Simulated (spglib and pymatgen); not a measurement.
## Tb2Si5Rh3 in C2/c

Space group C2/c (No. 15); a = 11.083 Å, b = 11.782 Å, c = 5.668 Å, α = γ = 90.00°, β = 118.21°

| atom | site | symmetry | x | y | z |
|---|---|---|---|---|---|
| Tb | 8f | 1 | 0.2674 | 0.1337 | 0.2613 |
| Si | 8f | 1 | 0.1611 | 0.1045 | 0.6607 |
| Si | 4e | 2 | 0.0000 | 0.5117 | 0.2500 |
| Si | 4e | 2 | 0.0000 | 0.2241 | 0.7500 |
| Si | 4e | 2 | 0.0000 | 0.2109 | 0.2500 |
| Rh | 4e | 2 | 0.0000 | 0.0023 | 0.2500 |
| Rh | 8f | 1 | 0.1007 | 0.3606 | 0.1265 |

**Question.** List all atoms of the conventional cell.

**Answer.** 40 atoms, in fractional coordinates:

| atom | x | y | z |
|---|---|---|---|
| Tb | 0.2326 | 0.3663 | 0.7387 |
| Tb | 0.2326 | 0.6337 | 0.2387 |
| Tb | 0.2674 | 0.1337 | 0.2613 |
| Tb | 0.2674 | 0.8663 | 0.7613 |
| Tb | 0.7326 | 0.1337 | 0.2387 |
| Tb | 0.7326 | 0.8663 | 0.7387 |
| Tb | 0.7674 | 0.3663 | 0.7613 |
| Tb | 0.7674 | 0.6337 | 0.2613 |
| Si | 0.1611 | 0.1045 | 0.6607 |
| Si | 0.1611 | 0.8955 | 0.1607 |
| Si | 0.3389 | 0.3955 | 0.3393 |
| Si | 0.3389 | 0.6045 | 0.8393 |
| Si | 0.6611 | 0.3955 | 0.1607 |
| Si | 0.6611 | 0.6045 | 0.6607 |
| Si | 0.8389 | 0.1045 | 0.8393 |
| Si | 0.8389 | 0.8955 | 0.3393 |
| Si | 0.0000 | 0.4883 | 0.7500 |
| Si | 0.0000 | 0.5117 | 0.2500 |
| Si | 0.5000 | 0.0117 | 0.2500 |
| Si | 0.5000 | 0.9883 | 0.7500 |
| Si | 0.0000 | 0.2241 | 0.7500 |
| Si | 0.0000 | 0.7759 | 0.2500 |
| Si | 0.5000 | 0.2759 | 0.2500 |
| Si | 0.5000 | 0.7241 | 0.7500 |
| Si | 0.0000 | 0.2109 | 0.2500 |
| Si | 0.0000 | 0.7891 | 0.7500 |
| Si | 0.5000 | 0.2891 | 0.7500 |
| Si | 0.5000 | 0.7109 | 0.2500 |
| Rh | 0.0000 | 0.0023 | 0.2500 |
| Rh | 0.0000 | 0.9977 | 0.7500 |
| Rh | 0.5000 | 0.4977 | 0.7500 |
| Rh | 0.5000 | 0.5023 | 0.2500 |
| Rh | 0.1007 | 0.3606 | 0.1265 |
| Rh | 0.1007 | 0.6394 | 0.6265 |
| Rh | 0.3993 | 0.1394 | 0.8735 |
| Rh | 0.3993 | 0.8606 | 0.3735 |
| Rh | 0.6007 | 0.1394 | 0.6265 |
| Rh | 0.6007 | 0.8606 | 0.1265 |
| Rh | 0.8993 | 0.3606 | 0.3735 |
| Rh | 0.8993 | 0.6394 | 0.8735 |

The structure is the DFT-relaxed one (GGA, GGA+U or r2SCAN) of Materials Project entry mp-12879. (spglib and pymatgen; tolerance 0.01 Å.)
